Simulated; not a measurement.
H2N, SMILES `[NH2+]` (excited singlet) (charge 1, multiplicity 1). This singlet is an excited state, 1.22 eV above the relaxed triplet at the level composite: frozen-core CCSD(T) with HF/cc-pV5Z and the correlation energy extrapolated as X^-3 from cc-pVQZ and cc-pV5Z, plus full CI minus CCSD(T) in cc-pVDZ // PBE0-D3(BJ)/def2-TZVP.

Cartesian coordinates (Å):
SMILES: [NH2+]
```xyz
3

N      0.0007    -0.2609    -0.3266
H      0.8479     0.1327     0.1633
H     -0.8486     0.1282     0.1633
```
Charge +1, spin multiplicity 1.

The restricted HF start is unstable towards unrestricted orbitals.

Task: Give the natural occupations of the active orbitals, the CASSCF energy and the corrected energy for the program with frozen-core fic-MRCISD+Q@CASSCF(6e,6o)/cc-pVTZ // PBE0-D3(BJ)/def2-TZVP.

Result: 
The natural occupations is 1.98, 1.98, 1.92, 0.08, 0.02, 0.02 and the CASSCF energy is -55.2280 Ha. The corrected energy is -55.3413 Ha and the weight of the reference is 0.971.
